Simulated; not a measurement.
# Stack of 2H-MoS2 under 2H-WSSe, unshifted in a perpendicular field, part 3 of 4

Aim: how the stack of 2H-MoS2 under 2H-WSSe, unshifted screens a field along its normal, and what the field does to its bands. A positive field points along +c.

Plane-wave DFT, PBE-D3(BJ), built-in PAW (the session's first sound run).

So far, gap along the path (eV): step 3 (atoms held, field 0) 0.748; step 5 (field -0.03 V/Å) 0.788; step 6 (field 0.15 V/Å) 0.550; step 7 (field 0.25 V/Å) 0.424; step 8 (field -0.25 V/Å) 1.09.

## Step 9: Response, atoms held

This step: plane-wave DFT, PBE-D3(BJ), built-in PAW; response to a field along the normal, atoms held.

The dipoles give the slope, and the difference of two potentials shows where the field is screened.

This step gave:

| Property | Result |
| --- | --- |
| equivalent conductor thickness p/(ε₀AE) | 10.59 Å |
| distance between the outer atoms | 9.979 Å |

The dipole of the cell by applied field:

| applied field (V/Å) | dipole of the cell (e·Å) |
| --- | --- |
| -0.250 | -0.161 |
| -0.030 | -0.0479 |
| 0.000 | -0.0324 |
| 0.030 | -0.0170 |
| 0.150 | 0.0449 |
| 0.250 | 0.0968 |

Local field over the applied field, running mean. From the potentials at -0.03 and 0.03 V/Å; running mean over 2.5 Å. Table of local field over applied field by z:

| z (Å) | local field over applied field |
| --- | --- |
| 4.5 | 0.999 |
| 5.0 | 0.997 |
| 5.5 | 0.990 |
| 6.0 | 0.971 |
| 6.5 | 0.923 |
| 7.0 | 0.822 |
| 7.5 | 0.668 |
| 8.0 | 0.495 |
| 8.5 | 0.319 |
| 9.0 | 0.176 |
| 9.5 | 0.0893 |
| 10.0 | 0.0524 |
| 10.5 | 0.0372 |
| 11.0 | 0.0463 |
| 11.5 | 0.0691 |
| 12.0 | 0.131 |
| 12.5 | 0.238 |
| 13.0 | 0.355 |
| 13.5 | 0.429 |
| 14.0 | 0.440 |
| 14.5 | 0.384 |
| 15.0 | 0.275 |
| 15.5 | 0.155 |
| 16.0 | 0.0760 |
| 16.5 | 0.0474 |
| 17.0 | 0.0382 |
| 17.5 | 0.0393 |
| 18.0 | 0.0584 |
| 18.5 | 0.0932 |
| 19.0 | 0.181 |
| 19.5 | 0.327 |
| 20.0 | 0.502 |
| 20.5 | 0.675 |
| 21.0 | 0.827 |
| 21.5 | 0.926 |
| 22.0 | 0.972 |
| 22.5 | 0.990 |
| 23.0 | 0.997 |
| 23.5 | 0.999 |

Electrons, planar mean, per unit field. Table of induced electron density by z:

| z (Å) | induced electron density (e/Å³ per V/Å) |
| --- | --- |
| 4.5 | 4.3e-6 |
| 5.0 | 1.4e-5 |
| 5.5 | 4.3e-5 |
| 6.0 | 1.3e-4 |
| 6.5 | 3.7e-4 |
| 7.0 | 9.8e-4 |
| 7.5 | 0.00231 |
| 8.0 | 0.00363 |
| 8.5 | 0.00206 |
| 9.0 | 9.7e-4 |
| 9.5 | 3.8e-4 |
| 10.0 | -4.6e-4 |
| 10.5 | 7.5e-5 |
| 11.0 | 3.6e-4 |
| 11.5 | -2.0e-4 |
| 12.0 | -7.3e-4 |
| 12.5 | -0.00137 |
| 13.0 | -0.00305 |
| 13.5 | -0.00152 |
| 14.0 | 8.1e-4 |
| 14.5 | 0.00276 |
| 15.0 | 0.00218 |
| 15.5 | 7.4e-4 |
| 16.0 | 6.5e-4 |
| 16.5 | -3.6e-4 |
| 17.0 | -4.8e-4 |
| 17.5 | 1.9e-4 |
| 18.0 | 4.1e-4 |
| 18.5 | -4.1e-4 |
| 19.0 | -9.2e-4 |
| 19.5 | -0.00220 |
| 20.0 | -0.00360 |
| 20.5 | -0.00223 |
| 21.0 | -9.5e-4 |
| 21.5 | -3.6e-4 |
| 22.0 | -1.3e-4 |
| 22.5 | -4.3e-5 |
| 23.0 | -1.4e-5 |
| 23.5 | -4.5e-6 |

The smaller of the gaps on the path and on the k-mesh, counted as 0 under 0.03 eV. Table of gap by applied field:

| applied field (V/Å) | gap (eV) |
| --- | --- |
| -0.250 | 1.09 |
| -0.030 | 0.788 |
| 0.000 | 0.748 |
| 0.030 | 0.708 |
| 0.150 | 0.550 |
| 0.250 | 0.424 |

By hand: between -0.03 and 0.03 V/Å the dipole changes by 0.03087 e·Å, a slope of 0.5145 e·Å²/V. A perfect conductor of thickness t has p = ε₀AEt, so t = 180.95 × 0.5145 / 8.788 = 10.59 Å (e/ε₀ = 180.95 V·Å, A in Å²).

The induced dipole is that of a conductor 10.59 Å thick.

## Step 10: Field on, atoms free, field 0.1 V/Å

This step: plane-wave DFT, PBE-D3(BJ), built-in PAW.

Now the atoms may follow the field. A weak field makes forces of meV/Å to tens of meV/Å, so the force tolerance is set well below the usual one.

input.yaml

```yaml
crystal:
  lattice:
    - [3.1855608248, 0.0, 0.0]
    - [-1.5927804124, 2.7587765996, 0.0]
    - [0.0, 0.0, 27.9789332423]
  atoms:
    - { symbol: S, position: [0.3333333333, 0.6666666667, 0.3216705913] }
    - { symbol: Mo, position: [0.0, 0.0, 0.3773158413] }
    - { symbol: S, position: [0.3333333333, 0.6666666667, 0.4328910031] }
    - { symbol: Se, position: [0.3333333333, 0.6666666667, 0.5608615798] }
    - { symbol: W, position: [0.0, 0.0, 0.6227357962] }
    - { symbol: S, position: [0.3333333333, 0.6666666667, 0.6783294087] }
kpoints:
  mp_grid: { grid: [12, 12, 1] }
hamiltonian:
  xc: pbe
  dispersion: d3bj
scf:
  occupations: { method: fermi_dirac, width: 0.05 }
  convergence: { dr2_threshold: 1.0e-10 }
efield:
  axis: 3
  dipole_correction: true
  ramp_position: 0.97
  ramp_width: 0.06
  amplitude: 0.1
relax:
  f_tol: 0.001
  max_steps: 60
output:
  write_potential: true
  write_density: true
  volumetric_format: npy
```

Launch:

```console
> dft run input.yaml --threads 4 --pin off --max-ram 6144MiB --backend cpu --events-out ev --progress --plain --runs-dir out
```

Numbers of over 12 decimals in the logs are rounded to 6 here.

The program printed:

```text
[...]
Crystal: 6 atoms, lattice volume = 245.886 Å³
Basis set: ecut = 420 eV, 4881 PW (Γ), exchange–correlation on 48×48×384 points (8 copies of the dense FFT grid, shifted against one another)
Bands: 38, of which v1, the nominal top of the filled ones, is band 31 counted from 1 (30 counted from 0)
Symmetry: 6 space group operations
[...]
k-points: 19 of 144 (time reversal used)
[...]
SCF iter   1: F=—  HF=-23524.787248 eV  |F-HF|=—  |Δ(HF+E_count)|=         —  Δρ=4.60e-2  dr2=8.26e0  ethr=3.10e-3  p=0.059 e·Å  D=4.36e-2 V/Å  ΔV_dip=-1.22 eV  dr2_dipole=8.85e-2  V_vac-E_F(+/−)=6.07/4.73 eV  ⟨swp⟩=10.7  Hψ=3627  notcnv=0
[...]
SCF iter  18: F=-23522.925803 eV  HF=-23522.925803 eV  |F-HF|=5.82e-11  |Δ(HF+E_count)|=  7.28e-12  Δρ=4.62e-8  dr2=8.42e-12  ethr=1.00e-12  p=0.019 e·Å  D=1.40e-2 V/Å  ΔV_dip=-0.39 eV  dr2_dipole=1.63e-12  V_vac-E_F(+/−)=6.08/3.92 eV  ⟨swp⟩=7.6  Hψ=3715  notcnv=0
SCF 1 converged in 18 iterations: F = -23522.925803 eV  dr2 = 8.42e-12
[...]
relax step   1: F+E_penalty+E_count = -23522.92580276 eV  Δ(F+E_penalty+E_count) = +0.000e0 eV  max|allowed force component| = 7.368e-3 eV/Å  Δτ_max = 0.0000 Å  (18 SCF iters, accepted)
[...]
SCF iter   9: F=-23522.925803 eV  HF=-23522.925803 eV  |F-HF|=3.64e-12  |Δ(HF+E_count)|=  2.62e-10  Δρ=4.33e-8  dr2=6.92e-12  ethr=1.00e-12  p=0.019 e·Å  D=1.41e-2 V/Å  ΔV_dip=-0.39 eV  dr2_dipole=6.97e-13  V_vac-E_F(+/−)=6.08/3.92 eV  ⟨swp⟩=8.3  Hψ=3982  notcnv=0
SCF 2 converged in 9 iterations: F = -23522.925803 eV  dr2 = 6.92e-12
relax step   2: F+E_penalty+E_count = -23522.92580329 eV  Δ(F+E_penalty+E_count) = -5.268e-7 eV  max|allowed force component| = 3.537e-3 eV/Å  Δτ_max = 0.0021 Å  (9 SCF iters, accepted)
SCF iter   1: F=—  HF=-23522.925791 eV  |F-HF|=—  |Δ(HF+E_count)|=         —  Δρ=9.76e-5  dr2=1.80e-5  ethr=2.89e-7  p=0.019 e·Å  D=1.41e-2 V/Å  ΔV_dip=-0.39 eV  dr2_dipole=1.27e-7  V_vac-E_F(+/−)=6.08/3.92 eV  ⟨swp⟩=2.3  Hψ=1376  notcnv=0  defer=19
[...]
SCF iter   9: F=-23522.925805 eV  HF=-23522.925805 eV  |F-HF|=8.37e-11  |Δ(HF+E_count)|=  9.46e-11  Δρ=6.96e-8  dr2=3.09e-11  ethr=1.00e-12  p=0.019 e·Å  D=1.41e-2 V/Å  ΔV_dip=-0.39 eV  dr2_dipole=5.52e-13  V_vac-E_F(+/−)=6.08/3.92 eV  ⟨swp⟩=8.3  Hψ=3981  notcnv=0
SCF 3 converged in 9 iterations: F = -23522.925805 eV  dr2 = 3.09e-11
relax step   3: F+E_penalty+E_count = -23522.92580481 eV  Δ(F+E_penalty+E_count) = -1.529e-6 eV  max|allowed force component| = 4.129e-4 eV/Å  Δτ_max = 0.0013 Å  (9 SCF iters, accepted)
[...]
the band table was solved once a step of the walk had ended and its energy, with any forces and stress, was formed, with the checks that follow a solve (3497 applications of the Hamiltonian). They found nothing against the state; the energy, forces and stress were not computed again (output.eigenvalues in the input reference)
SCF converged after 9 iterations
Free energy (F): -23522.925805 eV
[...]
Internal energy: -23522.925757 eV  (E = F + TS)
E sigma→0 (E₀):  -23522.925781 eV
Entropy (-TS):   -0.000048 eV (-0.008 meV/atom)
Fermi energy:    2.595373 eV
Dipole field:    D = 0.014079 V/Å  (p = 0.019131 e·Å, saw-weighted, corrected)
Work function:   not extracted (applied field tilts the vacuum); planar V_es + V_field profile in the machine report
[...]
--- Forces (eV/Å), atoms counted from 1 ---
  atom   1  S      0.00000000    -0.00000000     0.00019552
  atom   2  Mo    -0.00000000    -0.00000000    -0.00041272
  atom   3  S     -0.00000000    -0.00000000     0.00021496
  atom   4  Se    -0.00000000    -0.00000000    -0.00040779
  atom   5  W      0.00000000     0.00000000     0.00031300
  atom   6  S      0.00000000     0.00000000     0.00009817
  max |Σ_I F_I| component: 1.14e-6 eV/Å
--- Band table (eV; the first three rows and the last of 19) ---
  k-point 0: bands = [... 27 lower, 1.1766, 1.1766, 1.3538, 2.0888, 4.0176, 4.0176, 4.2812, 4.2812, ... 3 higher]
  k-point 1: bands = [... 27 lower, 1.0154, 1.0341, 1.3818, 2.0454, 3.8869, 4.0167, 4.1650, 4.1978, ... 3 higher]
  k-point 2: bands = [... 27 lower, 0.7426, 0.7914, 1.1608, 1.8273, 3.5835, 3.8275, 3.8944, 4.5654, ... 3 higher]
  k-point 18: bands = [... 27 lower, -0.8852, -0.1192, 1.2377, 2.2860, 2.9016, 4.2633, 4.3181, 4.7938, ... 3 higher]
--- Relaxed structure (3 steps of the walk, 3 accepted, 0 SCFs on fresh bases) ---
  F+E_penalty+E_count = -23522.92580481 eV   max|allowed force component| = 4.129e-4 eV/Å
  atoms:
    - { symbol: S, position: [0.333333, 0.666667, 0.321698] }
    - { symbol: Mo, position: [0, -3.700743415524894e-17, 0.377335] }
    - { symbol: S, position: [0.333333, 0.666667, 0.432917] }
    - { symbol: Se, position: [0.333333, 0.666667, 0.560840] }
    - { symbol: W, position: [0, -3.7007434155248937e-17, 0.622706] }
    - { symbol: S, position: [0.333333, 0.666667, 0.678309] }
```

Wall time 13 s (4 threads of Intel Xeon 6975P-C (Granite Rapids), shared host); peak memory 0.71 GiB; 47 s of CPU time.

Hardly anything moved in the relaxation; the energy changed by under 0.2 meV an atom.

Numbers from this step:

```
dipole along the normal : 0.01913 e·Å
```

The relaxation took 3 steps and lowered the energy by 2.1e-6 eV; the largest force on the free atoms ends at 4.1e-4 eV/Å.

The dipole is 0.0191 e·Å, 0.0516 e·Å from its value without field, and the gap on the mesh 0.616 eV.

## Step 11: Relaxing in the field, field -0.1 V/Å

The opposite sign, again from the field-free geometry; the difference of the two cancels what relaxes without a field.

Edit input.yaml of step 10 so:

```diff
@@ -25,3 +25,3 @@
   ramp_width: 0.06
-  amplitude: 0.1
+  amplitude: -0.1
 relax:
```

The program printed:

```text
[...]
Crystal: 6 atoms, lattice volume = 245.886 Å³
Basis set: ecut = 420 eV, 4881 PW (Γ), exchange–correlation on 48×48×384 points (8 copies of the dense FFT grid, shifted against one another)
Bands: 38, of which v1, the nominal top of the filled ones, is band 31 counted from 1 (30 counted from 0)
Symmetry: 6 space group operations
[...]
F+E_penalty+E_count = -23522.93229096 eV   max|allowed force component| = 4.513e-4 eV/Å
  atoms:
    - { symbol: S, position: [0.333333, 0.666667, 0.321637] }
    - { symbol: Mo, position: [0, -3.700743415524894e-17, 0.377289] }
    - { symbol: S, position: [0.333333, 0.666667, 0.432852] }
    - { symbol: Se, position: [0.333333, 0.666667, 0.560888] }
    - { symbol: W, position: [0, -3.7007434155248937e-17, 0.622773] }
    - { symbol: S, position: [0.333333, 0.666667, 0.678365] }
[key lines of the parts left out:]
SCF converged after 5 iterations
Free energy (F): -23522.932291 eV
Fermi energy:    2.598041 eV
Dipole field:    D = -0.061747 V/Å  (p = -0.083905 e·Å, saw-weighted, corrected)
```

Run time: 15 s. Hardware: 4 threads; peak memory 0.71 GiB; 57 s of CPU time.

Hardly anything moved in the relaxation; the energy changed by under 0.2 meV an atom.

Numbers from this step:

```
dipole along the normal : -0.08391 e·Å
```

The relaxation took 4 steps and lowered the energy by 2.6e-6 eV; the largest force on the free atoms ends at 4.5e-4 eV/Å.

The dipole is -0.0839 e·Å, -0.0515 e·Å from its value without field, and the gap on the mesh 0.882 eV.

## Step 12: Response, atoms relaxed

This step: plane-wave DFT, PBE-D3(BJ), built-in PAW; response to a field along the normal, atoms relaxed.

The same analysis on the two relaxed runs holds the ionic part too; their mesh is coarser, so small differences from the held value can come from that.

Numbers from this step:

- equivalent conductor thickness p/(ε₀AE): 10.61 Å
- distance between the outer atoms: 9.981 Å

Table of dipole of the cell by applied field:

| applied field (V/Å) | dipole of the cell (e·Å) |
| --- | --- |
| -0.1000 | -0.0839 |
| 0.1000 | 0.0191 |

The local field over applied field oscillates, so the rows of the table below give means over windows of 1 Å about each position, cut where the curve ends. Its maxima inside the range that stand out by 2 % of the span (Å: value): 10.5: 0.0674, 14.0: 0.484, 16.6: 0.123, 18.2: 0.193. Its minima: 9.8: -0.0370, 11.4: -0.0471, 15.7: 0.0519, 17.3: 0.0390, 18.9: 0.130.

Local field over the applied field, running mean. From the potentials at -0.1 and 0.1 V/Å; running mean over 2.5 Å. Local field over applied field against z; means over each step:

| z (Å) | local field over applied field |
| --- | --- |
| 5 | 0.996 |
| 6 | 0.970 |
| 7 | 0.850 |
| 8 | 0.489 |
| 9 | 0.191 |
| 10 | 0.0133 |
| 11 | 0.0165 |
| 12 | 0.129 |
| 13 | 0.328 |
| 14 | 0.447 |
| 15 | 0.259 |
| 16 | 0.0835 |
| 17 | 0.0782 |
| 18 | 0.137 |
| 19 | 0.170 |
| 20 | 0.494 |
| 21 | 0.782 |
| 22 | 0.964 |
| 23 | 0.996 |

Electrons, planar mean, per unit field. The induced electron density by z:

z (Å), induced electron density (e/Å³ per V/Å) and a bar from the least value:
```
      4.5     0.0000 ##############
      5.0     0.0000 ##############
      5.5     0.0000 ##############
      6.0     0.0001 ##############
      6.5     0.0003 ##############
      7.0     0.0008 ###############
      7.5     0.0016 ###############
      8.0     0.0007 ###############
      8.5    -0.0012 #############
      9.0    -0.0001 ##############
      9.5     0.0012 ###############
     10.0    -0.0080 ##########
     10.5    -0.0015 #############
     11.0     0.0088 ###################
     11.5    -0.0011 ##############
     12.0     0.0005 ##############
     12.5     0.0010 ###############
     13.0     0.0008 ###############
     13.5    -0.0004 ##############
     14.0     0.0014 ###############
     14.5     0.0044 #################
     15.0     0.0081 ###################
     15.5     0.0279 ##############################
     16.0    -0.0249 
     16.5     0.0016 ###############
     17.0     0.0126 #####################
     17.5    -0.0015 #############
     18.0    -0.0114 ########
     18.5    -0.0011 ##############
     19.0    -0.0023 #############
     19.5    -0.0055 ###########
     20.0    -0.0062 ###########
     20.5    -0.0028 #############
     21.0    -0.0011 ##############
     21.5    -0.0004 ##############
     22.0    -0.0001 ##############
     22.5     0.0000 ##############
     23.0     0.0000 ##############
     23.5     0.0000 ##############
```

The induced dipole is that of a conductor 10.61 Å thick.

## Step 13: With spin-orbit coupling, k-mesh 12×12×1

This step: plane-wave DFT, PBE, fully relativistic PAW with spin-orbit coupling.

Heavy atoms split their bands by spin-orbit coupling, so this run uses fully relativistic files and two-component states.

input.yaml, the sections that differ from step 11:

```yaml
kpoints:
  mp_grid: { grid: [12, 12, 1] }
  band_path:
    path: [[0, 0, 0], [0.5, 0, 0], [0.33333333, 0.33333333, 0], [0, 0, 0]]
    npoints: 16
hamiltonian:
  xc: pbe
  pseudopotentials: { kind: paw_fr }
magnetization:
  noncollinear: true
  spin_orbit: true
scf:
  occupations: { method: fermi_dirac, width: 0.05 }
  convergence: { dr2_threshold: 1.0e-09 }
efield:
  axis: 3
  dipole_correction: true
  ramp_position: 0.97
  ramp_width: 0.06
  amplitude: 0
# crystal, output: as in step 11
# relax: removed
```

The program printed:

```text
[...]
non-collinear run that drives no moment, with spin-orbit: no starting moment large enough to seed its density (crystal.atoms[].spin), no starting occupations that ask for one, no magnetisation constraint and no magnetic field, so the semilocal B_xc is pinned to zero
Crystal: 6 atoms, lattice volume = 245.886 Å³
Basis set: ecut = 420 eV, 4881 PW (Γ)
Bands: 76, of which v1, the nominal top of the filled ones, is band 62 counted from 1 (61 counted from 0)
Symmetry: 6 space group operations + 6 with time reversal
[...]
k-points: 19 of 144 (time reversal used)
Projection manifold: j_resolved (fully-relativistic pseudo-atomic orbitals)
[...]
SCF iter   1: F=—  HF=-23548.548757 eV  |F-HF|=—  |Δ(HF+E_count)|=         —  Δρ=4.60e-2  dr2=8.24e0  dr2_m=0.00e0 (ungated)  ethr=3.10e-3  |M|=0.00e0 ∫|m|=0.00e0 μB  |m|>n=0.0e0 m-floor=0.0e0 τ_xc=0.0e0  β_m=0.30  p=-0.000 e·Å  D=-1.78e-6 V/Å  ΔV_dip=0.00 eV  dr2_dipole=7.56e-2  V_vac-E_F(+/−)=5.46/5.46 eV  ⟨swp⟩=9.7  Hψ=7938  notcnv=0
[...]
spin=Noncollinear: Resta preconditioning applied to the charge; magnetization (m_x, m_y, m_z) channels mix plain (no charge-response kernel on spin).
SCF iter   2: F=—  HF=-23547.025608 eV  |F-HF|=—  |Δ(HF+E_count)|=    1.52e0  Δρ=2.05e-2  dr2=1.24e0  dr2_m=0.00e0 (ungated)  ethr=3.10e-3  |M|=0.00e0 ∫|m|=0.00e0 μB  |m|>n=0.0e0 m-floor=0.0e0 τ_xc=0.0e0  β_m=0.35  p=-0.037 e·Å  D=-2.70e-2 V/Å  ΔV_dip=0.76 eV  dr2_dipole=1.03e-3  V_vac-E_F(+/−)=6.32/5.56 eV  ⟨swp⟩=3.0  Hψ=2828  notcnv=0  defer=122
[...]
SCF iter  15: F=-23546.694873 eV  HF=-23546.694873 eV  |F-HF|=1.64e-10  |Δ(HF+E_count)|=   1.06e-9  Δρ=2.20e-7  dr2=1.87e-10  dr2_m=0.00e0 (ungated)  ethr=1.61e-12  |M|=0.00e0 ∫|m|=0.00e0 μB  |m|>n=0.0e0 m-floor=0.0e0 τ_xc=0.0e0  p=-0.032 e·Å  D=-2.38e-2 V/Å  ΔV_dip=0.67 eV  dr2_dipole=2.23e-12  V_vac-E_F(+/−)=5.27/4.60 eV  ⟨swp⟩=12.3  Hψ=4519  notcnv=0
SCF 1 converged in 15 iterations: F = -23546.694873 eV  dr2 = 1.87e-10
[...]
SCF converged after 15 iterations
Magnetization: |M| = 0.0000 μB,  M = (+0.0000, +0.0000, +0.0000) μB
Absolute magnetization: 0.0000 μB (∫|m|)
  site 0: m = (+0.0000, +0.0000, +0.0000) μB, |m| = 0.0000 μB  (R = 0.99 Å)
  site 1: m = (+0.0000, +0.0000, +0.0000) μB, |m| = 0.0000 μB  (R = 0.99 Å)
  site 2: m = (+0.0000, +0.0000, +0.0000) μB, |m| = 0.0000 μB  (R = 0.99 Å)
  site 3: m = (+0.0000, +0.0000, +0.0000) μB, |m| = 0.0000 μB  (R = 1.04 Å)
  site 4: m = (+0.0000, +0.0000, +0.0000) μB, |m| = 0.0000 μB  (R = 0.99 Å)
  site 5: m = (+0.0000, +0.0000, +0.0000) μB, |m| = 0.0000 μB  (R = 0.99 Å)
Free energy (F): -23546.694873 eV
[...]
Internal energy: -23546.694806 eV  (E = F + TS)
E sigma→0 (E₀):  -23546.694839 eV
Entropy (-TS):   -0.000067 eV (-0.011 meV/atom)
Fermi energy:    2.686411 eV
Dipole field:    D = -0.023828 V/Å  (p = -0.032379 e·Å, saw-weighted, corrected)
Work function:   Φ+ = 5.2676 eV   Φ− = 4.6009 eV
[...]
--- Band table (eV; the first three rows and the last of 19) ---
  k-point 0: bands = [... 58 lower, 1.4114, 1.4114, 2.0843, 2.0843, 4.0450, 4.0450, 4.1247, 4.1247, ... 10 higher]
  k-point 1: bands = [... 58 lower, 1.4074, 1.4149, 2.0105, 2.0449, 3.9482, 3.9486, 4.0867, 4.0891, ... 10 higher]
  k-point 2: bands = [... 58 lower, 1.1814, 1.1895, 1.7717, 1.8095, 3.6415, 3.6474, 3.8862, 3.9000, ... 10 higher]
  k-point 18: bands = [... 58 lower, 1.2342, 1.3829, 2.0224, 2.4384, 2.9682, 2.9712, 4.1345, 4.1904, ... 10 higher]
```

It took 65 s on 4 threads; peak memory 2.1 GiB.

Numbers from this step:

```
dipole along the normal            : -0.03238 e·Å
gap along the path                 : 0.5298 eV
smallest direct gap along the path : 0.5298 eV
step between the vacuum levels     : 0.6667 eV
ionisation energy, upper face      : 5.516 eV
electron affinity, upper face      : 4.986 eV
ionisation energy, lower face      : 4.849 eV
gap, the smaller of path and mesh  : 0.5298 eV
```

The electronic bands at the labelled points (eV, zero at the Fermi level of the run, which the smearing sets inside the gap):

| point | band 59 | band 60 | band 61 | band 62 | band 63 | band 64 | band 65 | band 66 |
| --- | --- | --- | --- | --- | --- | --- | --- | --- |
| Γ | -1.27 | -1.27 | -0.60 | -0.60 | 1.36 | 1.36 | 1.44 | 1.44 |
| halfway | -1.88 | -1.82 | -1.34 | -1.31 | 0.79 | 0.81 | 1.01 | 1.01 |
| M | -1.52 | -1.52 | -1.20 | -1.20 | 0.87 | 0.87 | 1.39 | 1.39 |
| halfway | -1.74 | -1.62 | -0.98 | -0.64 | 0.73 | 0.78 | 1.60 | 1.75 |
| K | -1.45 | -1.30 | -0.66 | -0.25 | 0.28 | 0.28 | 1.45 | 1.50 |
| halfway | -1.88 | -1.76 | -1.27 | -1.04 | 0.54 | 0.61 | 1.07 | 1.08 |
| Γ | -1.27 | -1.27 | -0.60 | -0.60 | 1.36 | 1.36 | 1.44 | 1.44 |

The gap is 0.53 eV, with the valence edge 5.52 eV and the conduction edge 4.99 eV under the upper vacuum level.

(Continued in part 4 of 4.)

[Logs are printed without paths, hosts, clocks, repeated set-up lines and the standing remarks that a program may print on its own settings, such as how far it seeks lower states.]

[Hosts, paths, dates, database ids (printed as entryN), source tags and the programs' standing remarks are cut or masked in the printed files.]

[Maps of the electrostatic potential energy from the program leave out the sawtooth potential of an applied field or a dipole correction, so their vacuum need not be flat; planar profiles and work functions include it.]
